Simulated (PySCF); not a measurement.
C$_{2}$H$_{8}$AlAsFN, singlet, at a GFN2-xTB geometry (such geometries of metal compounds can be far from the true shape). Base run: DF-B3LYP/pcseg-0 (PySCF).

Here is a job for PySCF.
```python
from pyscf import gto, scf, dft

mol = gto.M(
    atom='''
Al   -0.103043    0.569384   -0.441869
As    0.072142   -1.808882   -0.585272
H    -0.709416   -1.710314   -1.872827
H    -1.236361   -1.839423    0.177793
F    -0.437883    1.540082   -1.746210
N     0.108832    1.403268    1.141259
C     0.405390    0.677555    2.358344
C     0.029308    2.836702    1.350494
H     1.366150    0.988506    2.785659
H    -0.370339    0.834140    3.117727
H     0.458068   -0.392757    2.127490
H    -0.760785    3.091054    2.067109
H     0.976455    3.235853    1.732672
H    -0.193944    3.314879    0.396694
''',
    basis='pcseg-0',
    charge=0,
    spin=0,
    verbose=4,
    max_memory=1800,
)

mf = dft.RKS(mol)
mf.xc = 'b3lyp'
mf = mf.density_fit(auxbasis='def2-universal-jkfit')
mf.kernel()
```

The job was repeated with other settings on one machine. Differences are taken from the largest basis of the pcseg family in the series, which isn't the basis-set limit (pcseg-2: -2714.272601 Eh). The cheapest run took about 17 core-seconds (a rough figure).

```
setting  basis functions  cost, times the cheapest (rough)  difference in total energy (mEh)
-------  ---------------  --------------------------------  --------------------------------
pcseg-0               87                                 1                           3826.28
pcseg-1              141                                 2                            468.34
pcseg-2              309                                 4                         reference
```

Times come from a shared machine, hold the start-up and are rough. Total energies converge more slowly with the basis than energy differences do.
